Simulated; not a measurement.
We look at the formation energy of Nb3Cl8 (P-3m1) from the elements. Reaction: 3 Nb (bcc) + 4 Cl2 (gas) → Nb3Cl8 (P-3m1). A negative value means that the right-hand side lies lower. The value is per atom of the solid.

Nb3Cl8 (P-3m1), 22 atoms in the cell; this is a cell whose start was taken from, or built on, an entry of a structure database, and that this text hasn't matched to a measured one; metallic (partly filled levels) with PBE; spin state with PBE: parallel moments, net moment 1.8 μB a cell, k-point mesh 6×6×3 on the run's own vectors.
```
Nb3Cl8
1.0
    6.72852     0.00000     0.00000
   -3.36426     5.82707     0.00000
    0.00000     0.00000    12.22398
Nb Cl
6 16
Direct
  0.52772   0.05544   0.24616
  0.47228   0.94456   0.75384
  0.94456   0.47228   0.24616
  0.05544   0.52772   0.75384
  0.52772   0.47228   0.24616
  0.47228   0.52772   0.75384
  0.66667   0.33333   0.09728
  0.33333   0.66667   0.90272
  0.33333   0.66667   0.35666
  0.66667   0.33333   0.64334
  0.67181   0.83590   0.13570
  0.32819   0.16410   0.86430
  0.16410   0.83590   0.13570
  0.83590   0.16410   0.86430
  0.16410   0.32819   0.13570
  0.83590   0.67181   0.86430
  0.33599   0.16800   0.38018
  0.66401   0.83200   0.61982
  0.83200   0.16800   0.38018
  0.16800   0.83200   0.61982
  0.83200   0.66401   0.38018
  0.16800   0.33599   0.61982
```

Nb (bcc, Im-3m), 1 atom in the cell; spin state with PBE: run without spin, k-point mesh 26×26×26 on the run's own vectors. Conventional cell: a = b = c = 3.267 Å, α = β = γ = 90.00°.

An isolated Cl2 molecule (singlet) in a box of 11 × 11 × 14 Å.

Plane-wave PAW calculations with the program, its default PAW set, cutoff 420 eV, 500 eV for r2SCAN. The structures are at rest with PBE+D3(BJ); other levels are single points on them. HSE06 runs on coarser k-point meshes, mended by the PBE difference between the two meshes. Some cells are metallic or hold partly filled levels, where a hybrid on a coarse mesh is less sure. Neutral cells; Fermi-Dirac smearing of at most 0.10 eV in the solids, energies taken to zero width. The lattices are those relaxed with PBE+D3(BJ), so at other levels the solids can be strained, which adds to the spread. Larger cells are relaxed from a start prepared with the learned potential CHGNet, on a coarser mesh till forces fall under 0.03 eV/Å, which some starts already meet. A dispersion term (D3(BJ), or D4 for r2SCAN) was computed beside these levels and is taken off wherever the name lacks it. The PAW files were made for PBE and serve at the other functionals too. Space groups of crystals are read within 0.01 Å. Static lattices, no vibrational contributions. The structures are the rest points that the relaxations reached, not proven lowest. The d electrons get no Hubbard U. Spin states are those reached from the starting moments, not proven ground states. The state moves with the level: Nb3Cl8 (P-3m1) has a net moment of 2.0 μB with r2SCAN and 1.8 μB with PBE. The state moves with the level: Nb3Cl8 (P-3m1) has a net moment of 2.0 μB with r2SCAN+D4 and 1.8 μB with PBE. The state moves with the level: Nb3Cl8 (P-3m1) is free of partly filled levels with HSE06 but metallic or partly filled with PBE; Nb3Cl8 (P-3m1) has a net moment of 2.0 μB with HSE06 and 1.8 μB with PBE. Where moments are parallel, another order may lie lower.

Question: What is the computed value (PBE)?

Answer: -1.34 eV/atom, for 3 Nb (bcc) + 4 Cl2 (gas) → Nb3Cl8 (P-3m1).

Question: What do the other levels give, and how wide is the spread?

Answer: 
| Method | value (eV/atom) | less PBE |
|---|---|---|
| r2SCAN | -1.59 | -0.25 |
| r2SCAN+D4 | -1.64 | -0.30 |
| HSE06 | -1.46 | -0.12 |

The levels shown span 0.30 eV/atom, from r2SCAN+D4 (-1.64) to PBE (-1.34).
